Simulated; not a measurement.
# Mg on Au(100): change of the work function, part 2 of 2

Aim: the work function of Au(100) at several coverages of Mg (hollow site), and the dipole that each adsorbate carries.

Plane-wave DFT, r2SCAN, built-in PAW (the session's first sound run).

So far, work function, upper face (eV): step 2 (the clean slab) 5.06; step 3 (17 atoms, coverage 0.25 ML, cell 2x2) 3.22; step 4 (18 atoms, coverage 0.5 ML, cell 2x2) 2.88; step 5 (5 atoms, coverage 1 ML, cell 1x1) 4.08.

**6. Work function against coverage**

This step: plane-wave DFT, r2SCAN, built-in PAW; work function against coverage.

The runs are now put side by side.

This step gave:

```
work function of the clean face     : 5.057 eV
largest change of the work function : -2.173 eV
```

The work function of the covered face by coverage:

```csv
coverage (adsorbates/nm²),work function of the covered face (eV)
0.00,5.06
3.00,3.22
6.01,2.88
12.01,4.08
```

The dipole per adsorbate comes from the change of the cell's dipole. Coverage, by row:

```csv
coverage (1/nm²),coverage (ML),work function (eV),change (eV),"dipole per adsorbate, positive end outwards (debye)",mean height of the added atoms over the highest substrate atom (Å)
3.004,0.25,3.219,-1.838,1.652,1.584
6.007,0.5,2.884,-2.173,0.97,1.691
12.01,1,4.077,-0.9796,0.231,1.881
```

**7. The slab at 0.25 ML, atoms frozen**

This step: plane-wave DFT, r2SCAN, built-in PAW.

System of this step: Mg/Au(100). The cell holds 17 atoms: 16 Au and 1 Mg. Cell: a = 5.770 Å, b = 5.770 Å, c = 26.283 Å, α = 90.0°, β = 90.0°, γ = 90.0°. Vacuum lies along c.

To see where the charge goes, the covered slab, the bare substrate and the adsorbate layer are each run at the same frozen positions and on the same grid.

Input file input.yaml:

```yaml
crystal:
  lattice:
    - [5.7699913344, 0.0, 0.0]
    - [0.0, 5.7699913344, 0.0]
    - [0.0, 0.0, 26.2826106496]
  atoms:
    - { symbol: Au, position: [0.25, 0.25, 0.3424317363] }
    - { symbol: Au, position: [0.0, 0.0, 0.4200495965] }
    - { symbol: Au, position: [0.25, 0.25, 0.4995490459] }
    - { symbol: Au, position: [-0.0063347377, -0.0063347377, 0.5814485331] }
    - { symbol: Au, position: [0.25, 0.75, 0.3424317363] }
    - { symbol: Au, position: [0.0, 0.5, 0.4200495965] }
    - { symbol: Au, position: [0.25, 0.75, 0.4998266667] }
    - { symbol: Au, position: [-0.0063347377, 0.5063347377, 0.5814485331] }
    - { symbol: Au, position: [0.75, 0.25, 0.3424317363] }
    - { symbol: Au, position: [0.5, 0.0, 0.4200495965] }
    - { symbol: Au, position: [0.75, 0.25, 0.4998266667] }
    - { symbol: Au, position: [0.5063347377, -0.0063347377, 0.5814485331] }
    - { symbol: Au, position: [0.75, 0.75, 0.3424317363] }
    - { symbol: Au, position: [0.5, 0.5, 0.4200495965] }
    - { symbol: Au, position: [0.75, 0.75, 0.4996130265] }
    - { symbol: Au, position: [0.5063347377, 0.5063347377, 0.5814485331] }
    - { symbol: Mg, position: [0.25, 0.25, 0.6417114805] }
kpoints:
  mp_grid: { grid: [5, 5, 1] }
hamiltonian:
  xc: r2scan
scf:
  occupations: { method: fermi_dirac, width: 0.1 }
  convergence: { dr2_threshold: 1.0e-08 }
efield:
  axis: 3
  dipole_correction: true
  ramp_position: 0.97
  ramp_width: 0.06
output:
  write_potential: true
  write_density: true
  volumetric_format: npy
```

On the command line:

```
$ dft run input.yaml --threads 4 --pin off --max-ram 12288MiB --backend cpu --events-out ev --progress --plain --runs-dir out
```

It took 1.9 min on 4 threads of Arm Neoverse V2, shared host; peak memory 5.2 GiB; 7.4 min of CPU time.

This step gave:

| Item | Value |
| --- | --- |
| energy at zero smearing | -212538.9451 eV |
| work function, upper face | 3.219 eV |
| work function, lower face | 5.068 eV |
| dipole along the normal | 0.3402 e·Å |
| step between the vacuum levels | -1.849 eV |

The work function of the upper face is 3.22 eV.

**8. The substrate of the 0.25 ML cell alone**

System of this step: Mg/Au(100), substrate alone, atoms held. The cell holds 16 atoms: 16 Au. Its edges and angles: a = 5.770 Å, b = 5.770 Å, c = 26.283 Å, α = 90.0°, β = 90.0°, γ = 90.0°. Vacuum lies along c.

The second part, atoms unmoved.

input.yaml: that of step 7 with these lines changed.

```diff
@@ -22,3 +22,2 @@
     - { symbol: Au, position: [0.5063347377, 0.5063347377, 0.5814485331] }
-    - { symbol: Mg, position: [0.25, 0.25, 0.6417114805] }
 kpoints:
```

It took 99 s on 4 threads; peak memory 5 GiB; 6.5 min of CPU time.

Numbers from this step:

```
energy at zero smearing        : -210611.6488 eV
work function, upper face      : 5.108 eV
work function, lower face      : 5.049 eV
dipole along the normal        : -0.01089 e·Å
step between the vacuum levels : 0.05918 eV
```

The work function of the upper face is 5.11 eV.

**9. The adsorbate layer of the 0.25 ML cell alone**

System of this step: Mg/Au(100), adsorbate layer alone, atoms held. The cell holds 1 atom: 1 Mg. Cell: a = 5.770 Å, b = 5.770 Å, c = 26.283 Å, α = 90.0°, β = 90.0°, γ = 90.0°. Vacuum lies along c.

The third part; a free layer of atoms may carry a moment, so spin is on.

input.yaml, the sections that differ from step 8:

```yaml
crystal:
  lattice:
    - [5.7699913344, 0.0, 0.0]
    - [0.0, 5.7699913344, 0.0]
    - [0.0, 0.0, 26.2826106496]
  atoms:
    - { symbol: Mg, position: [0.25, 0.25, 0.6417114805], spin: 1.0 }
magnetization:
  spin_polarized: true
# kpoints, hamiltonian, scf, efield, output: as in step 8
```

It took 30 s on 4 threads; peak memory 2.2 GiB.

Numbers from this step:

* dipole along the normal: 1.99e-6 e·Å

At this spacing and smearing the free layer keeps no moment.

**10. Where the charge went at 0.25 ML**

This step: plane-wave DFT, r2SCAN, built-in PAW; density difference on adsorption.

The densities of the parts are taken from that of the whole and averaged over planes; the first moment of what is left gives the step in the potential.

Numbers from this step:

```
largest charge moved                 : 0.007623 e/Å²
potential step from the moved charge : -1.910 eV
```

Planar mean, whole system less its parts. Electron density difference against z:

```csv
z (Å),electron density difference (e/Å³)
4.5,-7.9e-7
5.0,-2.3e-6
5.5,-6.1e-6
6.0,-1.5e-5
6.5,-3.2e-5
7.0,-4.9e-5
7.5,-1.7e-5
8.0,1.4e-4
8.5,9.4e-5
9.0,-1.5e-4
9.5,1.6e-4
10.0,-2.0e-4
10.5,-1.3e-5
11.0,5.3e-6
11.5,7.8e-5
12.0,2.2e-4
12.5,-3.4e-4
13.0,9.8e-4
13.5,0.00104
14.0,0.00157
14.5,-0.00506
15.0,-0.00317
15.5,-5.9e-4
16.0,0.00841
16.5,0.0107
17.0,0.00216
17.5,-0.00513
18.0,-0.00558
18.5,-0.00291
19.0,-0.00115
19.5,-3.9e-4
20.0,-1.2e-4
20.5,-3.1e-5
21.0,-7.6e-6
21.5,-1.5e-6
22.0,-1.9e-7
```

Planar mean, whole system less its parts. Table of electrons moved below z by z:

z (Å), electrons moved below z (e/Å²) and a bar from the least value:
```
      4.5    0.00000 ########
      5.0    0.00000 ########
      5.5    0.00000 ########
      6.0   -0.00001 ########
      6.5   -0.00002 ########
      7.0   -0.00004 ########
      7.5   -0.00006 ########
      8.0   -0.00002 ########
      8.5    0.00005 ########
      9.0    0.00001 ########
      9.5    0.00003 ########
     10.0    0.00002 ########
     10.5   -0.00006 ########
     11.0   -0.00004 ########
     11.5    0.00002 ########
     12.0    0.00007 ########
     12.5    0.00009 ########
     13.0   -0.00004 ########
     13.5    0.00059 ##########
     14.0    0.00164 #############
     14.5    0.00026 #########
     15.0   -0.00178 ###
     15.5   -0.00270 
     16.0   -0.00088 #####
     16.5    0.00509 #######################
     17.0    0.00758 ##############################
     17.5    0.00619 ##########################
     18.0    0.00323 #################
     18.5    0.00128 ############
     19.0    0.00044 #########
     19.5    0.00013 ########
     20.0    0.00004 ########
     20.5    0.00001 ########
     21.0    0.00000 ########
     21.5    0.00000 ########
```

**11. The same run with other settings: hamiltonian.xc = "revpbe"**

This step: plane-wave DFT, r2SCAN, built-in PAW, but for the change named below.

System of this step: Mg/Au(100). The cell holds 5 atoms: 4 Au and 1 Mg. Its edges and angles: a = 2.885 Å, b = 2.885 Å, c = 26.283 Å, α = 90.0°, β = 90.0°, γ = 90.0°. Vacuum lies along c.

A run with a changed input: it repeats the earlier run at 1 ML with hamiltonian.xc from r2scan to revpbe.

input.yaml, the sections that differ from step 9:

```yaml
crystal:
  lattice:
    - [2.8849956672, 0.0, 0.0]
    - [0.0, 2.8849956672, 0.0]
    - [0.0, 0.0, 26.2826106496]
  atoms:
    - { symbol: Au, position: [0.5, 0.5, 0.3424317363] }
    - { symbol: Au, position: [0.0, 0.0, 0.4200495965] }
    - { symbol: Au, position: [0.5, 0.5, 0.4997991098] }
    - { symbol: Au, position: [0.0, 0.0, 0.5786907528] }
    - { symbol: Mg, position: [0.5, 0.5, 0.6575682637] }
kpoints:
  mp_grid: { grid: [10, 10, 1] }
hamiltonian:
  xc: revpbe
relax:
  f_tol: 0.02
  max_steps: 60
  constraints: [{ sites: [0, 1] }]
output:
  bader: true
  write_potential: true
  write_density: true
  volumetric_format: npy
# scf, efield: as in step 9
# magnetization: removed
```

The job ended after 24 s (4 threads; peak memory 0.6 GiB; 93 s of CPU time).

Step by step:

```csv
step,energy less that of the first step (eV),largest force component (eV/Å)
1,0.0000,0.7916
2,-0.0636,0.2807
3,-0.0761,0.0783
4,-0.0767,0.0034
```

Forces are held to the 8 operations that the run works with; a distortion that breaks them can't arise in this run.

The atoms that moved most (Å):

```csv
atom,dx,dy,dz,length
Au4,0.000,0.000,0.278,0.278
Mg5,0.000,0.000,0.176,0.176
Au3,0.000,0.000,0.095,0.095
```

The relaxed structure:

```cif
data_structure
_symmetry_space_group_name_H-M 'P 1'
_symmetry_Int_Tables_number 1
_cell_length_a 2.8850
_cell_length_b 2.8850
_cell_length_c 26.2826
_cell_angle_alpha 90.000
_cell_angle_beta 90.000
_cell_angle_gamma 90.000
_cell_volume 218.76
loop_
_atom_site_label
_atom_site_type_symbol
_atom_site_fract_x
_atom_site_fract_y
_atom_site_fract_z
_atom_site_occupancy
Au1 Au 0.50000 0.50000 0.34243 1
Au2 Au 0.00000 0.00000 0.42005 1
Au3 Au 0.50000 0.50000 0.50343 1
Au4 Au 0.00000 0.00000 0.58926 1
Mg5 Mg 0.50000 0.50000 0.66428 1
```

This step gave:

* energy at zero smearing: -54563.1299 eV
* work function, upper face: 3.954 eV
* work function, lower face: 4.902 eV
* dipole along the normal: 0.04357 e·Å
* step between the vacuum levels: -0.9473 eV

```csv
quantity,this run,earlier run,difference
"work function, upper face (eV)",3.954,4.077,-0.12
"work function, lower face (eV)",4.902,5.102,-0.20
dipole along the normal (e·Å),0.04357,0.04715,-0.0036
```

What moves beyond 0.01 in its unit (for the dipole 0.5 % and 5e-5 e·Å): work function, lower face (-0.201 eV), dipole along the normal (-0.00358 e·Å) and work function, upper face (-0.123 eV).

**12. The same run with other settings**

This step: plane-wave DFT, r2SCAN, built-in PAW.

System of this step: Au(100). The cell holds 4 atoms: 4 Au. Cell: a = 2.885 Å, b = 2.885 Å, c = 24.120 Å, α = 90.0°, β = 90.0°, γ = 90.0°. Vacuum lies along c.

Another changed input: it repeats the earlier run at 0 ML with scf.convergence.dr2_threshold from 1e-08 to 0.0001 and basis.xc_grid to 3.

input.yaml, the sections that differ from step 11:

```yaml
crystal:
  lattice:
    - [2.8849956672, 0.0, 0.0]
    - [0.0, 2.8849956672, 0.0]
    - [0.0, 0.0, 24.12]
  atoms:
    - { symbol: Au, position: [0.5, 0.5, 0.3731343284] }
    - { symbol: Au, position: [0.0, 0.0, 0.4577114428] }
    - { symbol: Au, position: [0.5, 0.5, 0.5422885572] }
    - { symbol: Au, position: [0.0, 0.0, 0.6268656716] }
hamiltonian:
  xc: r2scan
scf:
  occupations: { method: fermi_dirac, width: 0.1 }
  convergence: { dr2_threshold: 0.0001 }
output:
  write_potential: true
  write_density: true
  volumetric_format: npy
basis:
  xc_grid: 3
# kpoints, efield, relax: as in step 11
```

Elapsed: 32 s, on 4 threads; peak memory 0.82 GiB; 2.1 min of CPU time.

```csv
quantity,this run,earlier run,difference
"work function, upper face (eV)",5.061,5.057,0.0044
dipole along the normal (e·Å),-0.001290,-9.09e-4,-3.8e-4
```

What moves beyond 0.01 in its unit (for the dipole 0.5 % and 5e-5 e·Å): dipole along the normal (-0.00038 e·Å).

The change shows in the results, which are not taken further.

**13. Outcome**

```json
{
 "work function of the clean face": "5.06 eV",
 "work function at 0.25 ML": "3.22 eV",
 "work function at 0.5 ML": "2.88 eV",
 "work function at 1 ML": "4.08 eV",
 "dipole per adsorbate at 0.25 ML, positive end outwards": "1.65 D",
 "step of the potential from the moved charge at 0.25 ML, upper less lower side, atoms held": "-1.91 eV"
}
```

In words: Mg lowers the work function of Au(100) at the lowest coverage, by 1.84 eV: the adsorbate layer has its positive end outwards. The dipole per adsorbate falls from 1.65 to 0.23 D as the layer fills. Neighbouring dipoles depolarise each other, and heights and bonding change with coverage too. The work function passes a minimum near 0.5 ML among the coverages run and rises again. The slab has 4 layers, at the tabulated experimental lattice constant, one starting site was run, and quantum-size effects of a slab this thin can reach one or two tenths of an eV.

[Logs are printed without paths, hosts, clocks, repeated set-up lines and the standing remarks that a program may print on its own settings, such as how far it seeks lower states.]

[Hosts, paths, dates, database ids (printed as entryN), source tags and the programs' standing remarks are cut or masked in the printed files.]

[Maps of the electrostatic potential energy from the program leave out the sawtooth potential of an applied field or a dipole correction, so their vacuum need not be flat; planar profiles and work functions include it.]
